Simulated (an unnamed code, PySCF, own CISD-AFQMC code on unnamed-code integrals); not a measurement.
Series GeXY, Y = H, computed as singlets and as triplets. All species are isolated molecules in the gas phase. One relaxed conformer stands for each flexible species; it need not be the lowest. Strings in code marks are SMILES.

Quantity: adiabatic spin-state energy, in kJ/mol. HF references are unrestricted for open shells and restricted for singlets. The restricted reference of `[F][GeH]` and `[AlH2][GeH]` is unstable towards unrestricted orbitals. AFQMC values (own CISD-AFQMC code on the unnamed code integrals) carry a statistical error of up to ±1.29 kJ/mol (one standard error) and the bias of the phaseless constraint.

Level 1: composite: frozen-core CCSD(T) with HF/cc-pVQZ and the correlation energy extrapolated as X^-3 from cc-pVTZ and cc-pVQZ, plus phaseless AFQMC minus CCSD(T) in cc-pVDZ // PBE0-D3(BJ)/def2-TZVP (unnamed code)
Level 2: BLYP/cc-pVTZ // PBE0-D3(BJ)/def2-TZVP (unnamed code)
Level 3: CAM-B3LYP/cc-pVTZ // PBE0-D3(BJ)/def2-TZVP (unnamed code)
Level 4: B3LYP/6-31G* // PBE0-D3(BJ)/def2-TZVP (PySCF)

```csv
species,level 2,level 3,level 4
`[SH][GeH]`: multiplicity 3 minus multiplicity 1,176.3,167.7,174.4
`[F][GeH]`: multiplicity 3 minus multiplicity 1,197.0,188.5,193.7
`[AlH2][GeH]`: multiplicity 3 minus multiplicity 1,38.10,28.03,33.73
```

**Question.** What does level 1 give for each?

**Answer.** 
- `[SH][GeH]`: multiplicity 3 minus multiplicity 1: 164.8
- `[F][GeH]`: multiplicity 3 minus multiplicity 1: 181.3
- `[AlH2][GeH]`: multiplicity 3 minus multiplicity 1: 22.85
